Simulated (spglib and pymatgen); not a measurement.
Simulated powder pattern, Co Kα, λ = 1.79026 Å (kinematic, ideal powder, no thermal factors, no anomalous dispersion; the 14 strongest lines at most, above 1 %, up to 2θ = 90°):

| 2θ (°) | I/Imax (%) |
|---|---|
| 22.39 | 32 |
| 25.09 | 24 |
| 28.29 | 83 |
| 30.50 | 53 |
| 37.55 | 52 |
| 41.54 | 100 |
| 42.62 | 57 |
| 49.12 | 13 |
| 51.92 | 14 |
| 58.51 | 21 |
| 63.49 | 18 |
| 70.48 | 24 |
| 72.81 | 14 |
| 76.16 | 45 |

### Question
Pick the candidate that matches the pattern.
(A) NbVCr, Imma (No. 74), a = 4.9248 Å, b = 5.0405 Å, c = 7.0148 Å, α = β = γ = 90.00°
(B) VCrO4, Cmcm (No. 63), a = 5.5625 Å, b = 8.2415 Å, c = 6.0328 Å, α = β = γ = 90.00°
(C) VBiO4, I4₁/a, origin choice 1 (No. 88), a = b = 5.1221 Å, c = 11.5921 Å, α = β = γ = 90.00°
(D) VBrO, Pmmn, origin choice 1 (No. 59), a = 3.4282 Å, b = 3.7769 Å, c = 8.7053 Å, α = β = γ = 90.00°

### Answer
B, VCrO4, Cmcm (No. 63), a = 5.5625 Å, b = 8.2415 Å, c = 6.0328 Å, α = β = γ = 90.00°

Other candidates: VBrO, DFT-relaxed, Materials Project mp-27841; VBiO4, DFT-relaxed, Materials Project mp-23044; NbVCr, DFT-relaxed, Materials Project mp-1220374.

Structure: Materials Project mp-19418, relaxed with DFT. By spglib and pymatgen, symprec 0.01 Å.
